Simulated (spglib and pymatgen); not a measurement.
An unreduced description of a crystal follows.

```xyz
9
Lattice="-2.6824 9.4876 -5.7322 4.1920 -5.7416 9.8941 5.9268 -7.3969 6.3426" Properties=species:S:1:pos:R:3 pbc="T T T"
Ge     4.4723    -4.1061     8.3050
Ge     6.6713    -4.1919     9.4192
Ge     4.8547    -0.6293     6.8714
Ge     4.0405    -2.3858     4.7072
Ge     6.5867    -8.2529    11.2706
Ge     3.0892    -0.5201     3.3729
Pt     7.6045    -6.0222    10.7281
Yb     0.6502     4.2633    -0.0479
Yb     6.3917    -6.9970     8.0048
```

Task: What is the symmetry of this crystal? Give space group, standard cell and sites.

Result: Orthorhombic, point group mm2, Pearson symbol oS18; the primitive cell holds 9 atoms. Sites, in one of the equivalent choices of origin:

Space group Amm2 (No. 38); a = 4.285 Å, b = 3.908 Å, c = 22.472 Å, α = β = γ = 90.00°

```json
[
 {"atom": "Yb", "site": "2a", "symmetry": "mm2", "x": "0.0000", "y": "0.0000", "z": "0.0004"},
 {"atom": "Yb", "site": "2a", "symmetry": "mm2", "x": "0.0000", "y": "0.0000", "z": "0.3335"},
 {"atom": "Ge", "site": "2a", "symmetry": "mm2", "x": "0.0000", "y": "0.0000", "z": "0.7171"},
 {"atom": "Ge", "site": "2a", "symmetry": "mm2", "x": "0.0000", "y": "0.0000", "z": "0.6066"},
 {"atom": "Ge", "site": "2b", "symmetry": "mm2", "x": "0.5000", "y": "0.5000", "z": "0.9557"},
 {"atom": "Ge", "site": "2b", "symmetry": "mm2", "x": "0.5000", "y": "0.5000", "z": "0.3887"},
 {"atom": "Ge", "site": "2b", "symmetry": "mm2", "x": "0.5000", "y": "0.5000", "z": "0.5997"},
 {"atom": "Ge", "site": "2b", "symmetry": "mm2", "x": "0.5000", "y": "0.5000", "z": "0.7101"},
 {"atom": "Pt", "site": "2b", "symmetry": "mm2", "x": "0.5000", "y": "0.5000", "z": "0.2803"}
]
```

Coordinates from mp-1092256 of the Materials Project (computed, not measured). By spglib and pymatgen, symprec 0.01 Å.
